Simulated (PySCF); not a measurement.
Gas-phase reaction: SnO2 + SnH2 → 2 SnO + 2 H

Computed with PySCF and rigid-rotor harmonic-oscillator thermochemistry at 1 bar. † marks an energy on the PBE0/def2-TZVP geometry and frequencies. MP2 and CCSD(T) freeze the core. Open shells (unrestricted): H (multiplicity 2); the rest are closed-shell singlets. Sn: scalar-relativistic def2 core potential, no spin-orbit coupling. SnO2, SnH2: computed as isolated molecules; such fragments, hydroxides, amides, oligomers or adducts are transient or little studied in the gas. MP2 isn't extrapolated to the basis-set limit; its ΔH°(298 K) is 121.5 kJ in def2-SVP and 153.6 kJ in def2-TZVPP. CCSD(T) isn't extrapolated to the basis-set limit; its ΔH°(298 K) is 166.7 kJ in def2-SVP and 208.7 kJ in def2-TZVPP. The harmonic model lacks anharmonicity and excited electronic states, which grow with temperature; levels with a mode under 35 cm⁻¹ are left out. Warning, large T1 diagnostic: SnO, SnO2 (CCSD(T)/def2-TZVPP†).

ΔH° and ΔS° at 298 K: CCSD(T)/def2-TZVPP† 209 kJ, 208 J/K; M06-2X/def2-TZVP† 230 kJ, 208 J/K; MP2/def2-SVP† 121 kJ, 208 J/K; PBE0/def2-SVP† 203 kJ, 208 J/K; LDA/def2-TZVP† 265 kJ, 208 J/K.

Q: With the heat capacities included, give log10 K (1 bar) at 600, 800, 1400, 1600, 2000 K from CCSD(T)/def2-TZVPP†, M06-2X/def2-TZVP†, MP2/def2-SVP†, PBE0/def2-SVP†, LDA/def2-TZVP†.

A: 
```json
[
 {"T (K)": "600", "CCSD(T)/def2-TZVPP†": "-7.1", "M06-2X/def2-TZVP†": "-9.0", "MP2/def2-SVP†": "0.4", "PBE0/def2-SVP†": "-6.6", "LDA/def2-TZVP†": "-12.0"},
 {"T (K)": "800", "CCSD(T)/def2-TZVPP†": "-2.5", "M06-2X/def2-TZVP†": "-3.9", "MP2/def2-SVP†": "3.2", "PBE0/def2-SVP†": "-2.1", "LDA/def2-TZVP†": "-6.2"},
 {"T (K)": "1400", "CCSD(T)/def2-TZVPP†": "3.5", "M06-2X/def2-TZVP†": "2.7", "MP2/def2-SVP†": "6.8", "PBE0/def2-SVP†": "3.7", "LDA/def2-TZVP†": "1.4"},
 {"T (K)": "1600", "CCSD(T)/def2-TZVPP†": "4.5", "M06-2X/def2-TZVP†": "3.8", "MP2/def2-SVP†": "7.4", "PBE0/def2-SVP†": "4.7", "LDA/def2-TZVP†": "2.7"},
 {"T (K)": "2000", "CCSD(T)/def2-TZVPP†": "5.9", "M06-2X/def2-TZVP†": "5.4", "MP2/def2-SVP†": "8.2", "PBE0/def2-SVP†": "6.1", "LDA/def2-TZVP†": "4.5"}
]
```
